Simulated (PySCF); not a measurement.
Gas-phase reaction: Ti(OH)4 + 2 ClO ⇌ TiOCl2 + O + 4 OH

Computed with PySCF (xtb for GFN2) and rigid-rotor harmonic-oscillator thermochemistry at 1 bar. S°(298 K) at PBE0/def2-TZVP differs from the NASA 1993 table for TiOCl2 (+10 J/mol/K); whether the harmonic model or the table's entry is off was not settled. † marks an energy on the PBE0/def2-TZVP geometry and frequencies; other levels use their own. Open shells (unrestricted): ClO (multiplicity 2, electronic degeneracy 4), O (multiplicity 3, electronic degeneracy 9), OH (multiplicity 2, electronic degeneracy 4); the rest are closed-shell singlets. GFN2 has no spin-polarisation term. Spin-orbit splitting is ignored; it lowers the true energy and changes the entropy of ClO, O, OH. B3LYP is the form with VWN-RPA correlation. Ti(OH)4: computed as isolated molecules; such fragments, hydroxides, amides, oligomers or adducts are transient or little studied in the gas. The harmonic model lacks anharmonicity and excited electronic states, which grow with temperature; levels with a mode under 35 cm⁻¹ are left out. Soft modes under 120 cm⁻¹ make the harmonic entropy rough for TiOCl2. Warning, point group unlike the PBE0 one: TiOCl2 (GFN2-xTB).

```
level               ΔE electronic, kJ  ΔH°(298 K), kJ  ΔS°(298 K), J/K  ΔG°(1600 K), kJ
------------------  -----------------  --------------  ---------------  ---------------
B3LYP/def2-TZVP†                  904             876              409              238
GFN2-xTB                         1715            1695              373             1120
M06-2X/def2-TZVP†                 933             905              409              267
PBE/def2-TZVP†                   1024             996              409              358
PBE0/def2-QZVP†                   902             874              409              237
PBE0/def2-TZVP                    903             875              409              237
LDA/def2-TZVP†                   1320            1292              409              654
ωB97X-V/def2-TZVP†                917             890              409              252
```
ΔH° is lowest at PBE0/def2-QZVP† and highest at GFN2-xTB. No reference value is set beside these.
